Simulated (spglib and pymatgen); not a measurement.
Tl₃CoCl₅: one structure

The cell below is in an arbitrary setting: basis, origin, orientation and order of atoms are not standard.

```yaml
crystal:
  lattice:
    - [-4.19939, 4.19939, 7.20868]
    - [4.19939, -4.19939, 7.20868]
    - [8.39877, 0.00000, 0.00000]
  atoms:
    - { symbol: Cl, position: [0.82727, 0.16682, 0.29917] }
    - { symbol: Cl, position: [0.51681, 0.85636, 0.29917] }
    - { symbol: Cl, position: [0.01681, 0.35636, 0.99827] }
    - { symbol: Cl, position: [0.52637, 0.46772, 0.69737] }
    - { symbol: Cl, position: [0.52159, 0.16204, 0.49827] }
    - { symbol: Cl, position: [0.71591, 0.65726, 0.99827] }
    - { symbol: Cl, position: [0.02159, 0.66204, 0.49827] }
    - { symbol: Cl, position: [0.32727, 0.66682, 0.99827] }
    - { symbol: Cl, position: [0.21591, 0.15726, 0.69737] }
    - { symbol: Cl, position: [0.02637, 0.96772, 0.99827] }
    - { symbol: Co, position: [0.27159, 0.91204, 0.99827] }
    - { symbol: Co, position: [0.77159, 0.41204, 0.99827] }
    - { symbol: Tl, position: [0.36193, 0.32170, 0.99827] }
    - { symbol: Tl, position: [0.77159, 0.41204, 0.49827] }
    - { symbol: Tl, position: [0.18125, 0.50238, 0.31759] }
    - { symbol: Tl, position: [0.27159, 0.91204, 0.49827] }
    - { symbol: Tl, position: [0.68125, 0.00238, 0.99827] }
    - { symbol: Tl, position: [0.86193, 0.82170, 0.67895] }
```

Find the space group, the conventional cell and the occupied Wyckoff positions.

Tetragonal, point group 4/mmm, Pearson symbol tI36; the primitive cell holds 18 atoms. Sites, in one of the equivalent choices of origin:

Space group I4/mcm (No. 140); a = 8.399 Å, b = 8.399 Å, c = 14.417 Å, α = 90.00°, β = 90.00°, γ = 90.00°

```csv
atom,site,symmetry,x,y,z
Tl,4a,422,0.0000,0.0000,0.2500
Tl,8h,m.2m,0.1597,0.3403,0.0000
Co,4b,-42m,0.0000,0.5000,0.2500
Cl,4c,4/m..,0.0000,0.0000,0.0000
Cl,16l,..m,0.3496,0.1504,0.1552
```

The structure is the DFT-relaxed one (GGA, GGA+U or r2SCAN) of Materials Project entry mp-27333. By spglib and pymatgen, symprec 0.01 Å.
